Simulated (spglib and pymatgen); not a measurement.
**FeSO$_{4}$ in Pnma**

Space group Pnma (No. 62); a = 8.7036 Å, b = 6.7473 Å, c = 4.7824 Å, α = 90.00°, β = 90.00°, γ = 90.00°

```tsv
atom	site	symmetry	x	y	z
Fe	4a	-1	0.0000	0.0000	0.0000
S	4c	.m.	0.1776	0.2500	0.4759
O	4c	.m.	0.1211	0.2500	0.7676
O	4c	.m.	0.3492	0.2500	0.4678
O	8d	1	0.1253	0.0695	0.3356
```

All S atoms are moved by 0.15 Å along [100], the rest is kept.

### Question
Give the symmetry of the changed crystal and its independent sites.

### Answer
Orthorhombic, point group mm2 (order 4, from 8), Pearson symbol oP24. Geometry alone; nothing is said of energy. Sites in one of the equivalent settings:

Space group Pmc2₁ (No. 26); a = 6.7473 Å, b = 4.7824 Å, c = 8.7036 Å, α = 90.00°, β = 90.00°, γ = 90.00°

```
atom  site  symmetry       x       y       z
----  ----  --------  ------  ------  ------
Fe      4c         1  0.2500  0.2500  0.5000
S       2a       m..  0.0000  0.2259  0.8396
S       2b       m..  0.5000  0.2741  0.1949
O       2a       m..  0.0000  0.4824  0.3789
O       2b       m..  0.5000  0.0176  0.6211
O       2a       m..  0.0000  0.2178  0.6508
O       2b       m..  0.5000  0.2822  0.3492
O       4c         1  0.1805  0.0856  0.8747
O       4c         1  0.3195  0.4144  0.1253
```

Structure: Materials Project mp-19254, relaxed with DFT. (spglib and pymatgen; tolerance 0.01 Å.)
